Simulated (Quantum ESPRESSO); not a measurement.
# Input and output of a self-consistent single point for SiO₂ (P3_121, 9 atoms in the cell) (Quantum ESPRESSO)

Method of the run: PBE, GBRV 1.5 ultrasoft (PBE) pseudopotentials (plane waves; Quantum ESPRESSO 7.5).

This input was run:

```fortran
&control
 calculation = 'scf'
 outdir = './out'
 pseudo_dir = './'
 tprnfor = .true.
 tstress = .true.
/
&system
 ibrav = 4
 celldm(1) = 9.154200975
 celldm(3) = 1.10505244079
 nat = 9
 ntyp = 2
 ecutwfc = 40
 ecutrho = 200
 occupations = 'smearing'
 smearing = 'gaussian'
 degauss = 0.000734986
/
&electrons
 conv_thr = 1.0d-10
/
ATOMIC_SPECIES
Si    28.0850  si_pbe_v1.uspp.F.UPF
O     15.9990  o_pbe_v1.2.uspp.F.UPF
ATOMIC_POSITIONS crystal
Si    0.531090000    0.531090000    0.000000000
Si    0.468910000    0.000000000    0.333333333
Si    0.000000000    0.468910000    0.666666667
O     0.269220000    0.413390000    0.784890000
O     0.586610000    0.855830000    0.118223333
O     0.144170000    0.730780000    0.451556667
O     0.413390000    0.269220000    0.215110000
O     0.855830000    0.586610000    0.881776667
O     0.730780000    0.144170000    0.548443333
K_POINTS automatic
4 4 3  0 0 0
```

Log, with long lists cut:

```
     G-vector sticks info
     --------------------
     sticks:   dense  smooth     PW     G-vecs:    dense   smooth      PW
     Sum        1159     925    265                35055    25133    3837

     bravais-lattice index     =            4
     lattice parameter (alat)  =       9.1542  a.u.
     unit-cell volume          =     734.1332 (a.u.)^3
     number of atoms/cell      =            9
     number of atomic types    =            2
     number of electrons       =        48.00
     number of Kohn-Sham states=           29
     kinetic-energy cutoff     =      40.0000  Ry
     charge density cutoff     =     200.0000  Ry
     scf convergence threshold =      1.0E-10
     mixing beta               =       0.7000
     number of iterations used =            8  plain     mixing
     Exchange-correlation= SLA  PW   PBE  PBE
                           (   1   4   3   4   0   0   0)

     crystal axes: (cart. coord. in units of alat)
               a(1) = (   1.000000   0.000000   0.000000 )
               a(2) = (  -0.500000   0.866025   0.000000 )
               a(3) = (   0.000000   0.000000   1.105052 )

     reciprocal axes: (cart. coord. in units 2 pi/alat)
               b(1) = (  1.000000  0.577350 -0.000000 )
               b(2) = (  0.000000  1.154701  0.000000 )
               b(3) = (  0.000000 -0.000000  0.904934 )

     ./si_pbe_v1.uspp.F.UPF
     Pseudo is Ultrasoft + core correction, Zval =  4.0
     Using radial grid of  899 points,  6 beta functions with:
     Q(r) pseudized with  8 coefficients,  rinner =    0.900   0.900   0.900
                                                       0.900   0.900

     ./o_pbe_v1.2.uspp.F.UPF
     Pseudo is Ultrasoft + core correction, Zval =  6.0
     Using radial grid of  737 points,  5 beta functions with:
     Q(r) pseudized with  8 coefficients,  rinner =    0.900   0.900   0.900
                                                       0.900   0.900

     atomic species   valence    mass     pseudopotential
     Si                4.00    28.08500     Si( 1.00)
     O                 6.00    15.99900     O ( 1.00)

      6 Sym. Ops. (no inversion) found ( 4 have fractional translation)

   Cartesian axes

     site n.     atom                  positions (alat units)
         1        Si     tau(   1) = (   0.2655450   0.4599374   0.0000000  )
         2        Si     tau(   2) = (   0.4689100   0.0000000   0.3683508  )
         3        Si     tau(   3) = (  -0.2344550   0.4060880   0.7367016  )
         4        O      tau(   4) = (   0.0625250   0.3580062   0.8673446  )
         5        O      tau(   5) = (   0.1586950   0.7411705   0.1306430  )
         6        O      tau(   6) = (  -0.2212200   0.6328740   0.4989938  )
         7        O      tau(   7) = (   0.2787800   0.2331514   0.2377078  )
         8        O      tau(   8) = (   0.5625250   0.5080192   0.9744095  )
         9        O      tau(   9) = (   0.6586950   0.1248549   0.6060586  )

     number of k points=     9  Gaussian smearing, width (Ry)=  0.0007
                       cart. coord. in units 2pi/alat
        k(    1) = (   0.0000000   0.0000000   0.0000000), wk =   0.0416667
        k(    2) = (   0.0000000   0.0000000   0.3016448), wk =   0.0833333
        k(    3) = (   0.0000000   0.2886751   0.0000000), wk =   0.2500000
        k(    4) = (   0.0000000   0.2886751   0.3016448), wk =   0.2500000
        k(    5) = (   0.0000000  -0.5773503   0.0000000), wk =   0.1250000
        k(    6) = (   0.0000000  -0.5773503   0.3016448), wk =   0.2500000
        k(    7) = (   0.2500000   0.4330127   0.0000000), wk =   0.2500000
        k(    8) = (   0.2500000   0.4330127   0.3016448), wk =   0.5000000
        k(    9) = (   0.0000000   0.2886751  -0.3016448), wk =   0.2500000

     Dense  grid:    35055 G-vectors     FFT dimensions: (  45,  45,  45)

     Smooth grid:    25133 G-vectors     FFT dimensions: (  40,  40,  45)

     Initial potential from superposition of free atoms

     starting charge      47.9980, renormalised to      48.0000

     Self-consistent Calculation

     iteration #  1     ecut=    40.00 Ry     beta= 0.70
     Davidson diagonalization with overlap
     ethr =  1.00E-02,  avg # of iterations =  3.2

     total energy              =    -222.53974563 Ry
     estimated scf accuracy    <       2.41276440 Ry

     iteration #  2     ecut=    40.00 Ry     beta= 0.70
     Davidson diagonalization with overlap
     ethr =  5.03E-03,  avg # of iterations =  2.0

     total energy              =    -223.32060839 Ry
     estimated scf accuracy    <       1.31451158 Ry

     iteration #  3     ecut=    40.00 Ry     beta= 0.70
     Davidson diagonalization with overlap
     ethr =  2.74E-03,  avg # of iterations =  2.0

     total energy              =    -223.52074267 Ry
     estimated scf accuracy    <       0.01579197 Ry

   [... 7 blocks of this kind left out ...]

     iteration # 11     ecut=    40.00 Ry     beta= 0.70
     Davidson diagonalization with overlap
     ethr =  2.21E-11,  avg # of iterations =  2.0

     total energy              =    -223.52943324 Ry
     estimated scf accuracy    <          7.0E-10 Ry

     iteration # 12     ecut=    40.00 Ry     beta= 0.70
     Davidson diagonalization with overlap
     ethr =  1.46E-12,  avg # of iterations =  1.2

     End of self-consistent calculation

          k = 0.0000 0.0000 0.0000 (  3147 PWs)   bands (ev):

   -16.7249 -15.1198 -15.1198 -14.4267 -14.3947 -14.3947  -5.4191  -5.4191
    -2.6436  -2.5815  -2.4236  -2.4236  -0.2012  -0.2012   0.0700   0.3480
     1.3424   1.3424   1.3706   1.8271   1.8271   2.1719   2.5497   2.5497
     9.1655  12.4191  12.4192  12.9259  12.9259

          k = 0.0000 0.0000 0.3016 (  3134 PWs)   bands (ev):

   -16.5004 -15.8949 -14.5381 -14.4239 -14.4145 -14.3731  -6.3928  -4.0409
    -3.0123  -2.7715  -2.7181  -1.9180  -0.1881   0.0791   0.2078   0.6437
     0.9083   1.0805   1.2061   1.2930   1.6912   2.4337   2.7170   2.7842
    10.1811  12.0267  12.1935  12.4122  13.5561

   [... 7 blocks of this kind left out ...]

     the Fermi energy is     6.1189 ev

!    total energy              =    -223.52943324 Ry
     estimated scf accuracy    <          9.9E-11 Ry
     smearing contrib. (-TS)   =      -0.00000000 Ry
     internal energy E=F+TS    =    -223.52943324 Ry

     The total energy is F=E-TS. E is the sum of the following terms:
     one-electron contribution =    -101.46869589 Ry
     hartree contribution      =      77.33038078 Ry
     xc contribution           =     -58.34547120 Ry
     ewald contribution        =    -141.04564693 Ry

     convergence has been achieved in  12 iterations

     Forces acting on atoms (cartesian axes, Ry/au):

     atom    1 type  1   force =     0.00001274    0.00002207    0.00000000
     atom    2 type  1   force =    -0.00002548    0.00000000    0.00000000
     atom    3 type  1   force =     0.00001274   -0.00002207    0.00000000
     atom    4 type  2   force =     0.01482618   -0.02403985   -0.01590018
     atom    5 type  2   force =     0.01340603    0.02485977   -0.01590018
     atom    6 type  2   force =    -0.02823221   -0.00081993   -0.01590018
     atom    7 type  2   force =    -0.02823221    0.00081993    0.01590018
     atom    8 type  2   force =     0.01482618    0.02403985    0.01590018
     atom    9 type  2   force =     0.01340603   -0.02485977    0.01590018

     Total force =     0.079393     Total SCF correction =     0.000012

          total   stress  (Ry/bohr**3)                   (kbar)     P=      155.57
   0.00105733   0.00000000   0.00000000          155.54        0.00        0.00
   0.00000000   0.00105733   0.00000000            0.00      155.54        0.00
  -0.00000000  -0.00000000   0.00105803           -0.00       -0.00      155.64

   JOB DONE.
```

The run converged in 12 iterations.

The starting cell comes from a database of computed structures (which also holds hypothetical and non-ambient phases and stackings), without a prior relaxation at this level. Its lattice was rescaled by a random factor within 2.5 % of one. With a pressure of about 16 GPa the cell is away from its equilibrium volume at this level.
